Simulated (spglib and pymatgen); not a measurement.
## Cs2KSbCl6 in Fm-3m

```cif
data_Cl24Cs8K4Sb4
_chemical_formula_sum 'K4 Cs8 Sb4 Cl24'
_space_group_name_H-M_alt 'Fm-3m'
_space_group_IT_number 225
_space_group_name_Hall '-F 4 2 3'
_cell_length_a 11.38958
_cell_length_b 11.38958
_cell_length_c 11.38958
_cell_angle_alpha 90.000
_cell_angle_beta 90.000
_cell_angle_gamma 90.000
loop_
_atom_site_label
_atom_site_type_symbol
_atom_site_symmetry_multiplicity
_atom_site_Wyckoff_symbol
_atom_site_fract_x
_atom_site_fract_y
_atom_site_fract_z
_atom_site_occupancy
K1 K 4 b 0.50000 0.50000 0.50000 1
Cs1 Cs 8 c 0.25000 0.25000 0.25000 1
Sb1 Sb 4 a 0.00000 0.00000 0.00000 1
Cl1 Cl 24 e 0.00000 0.00000 0.23414 1
```

Q: Do the factor-group analysis of the Γ-point phonons.

A: Point group m-3m, 10 atoms in the primitive cell, 30 modes. Γ = A1g + Eg + T1g + 2T2g + 5T1u + T2u. Acoustic: T1u. IR active: 4T1u. Raman active: A1g + Eg + 2T2g. Silent: T1g + T2u. (Labels as in phonopy's character tables, standard setting.)

Q: Which tensor components does the point group allow?

A: 
| Property | Result |
|---|---|
| Point group | m-3m |
| Centre of inversion | yes |
| Chiral (Sohncke) group | no |
| Spontaneous polarisation | forbidden |
| Dielectric tensor | 1 independent; non-zero ε11, ε22, ε33 |
| Piezoelectric tensor | all zero |
| Elastic tensor | 3 independent; non-zero C11, C12, C13, C22, C23, C33, C44, C55, C66 |

(Cartesian frame: a along x, b in the xy plane; Voigt indices.)

Structure: Materials Project mp-1111873, relaxed with DFT. (spglib and pymatgen; tolerance 0.01 Å.)
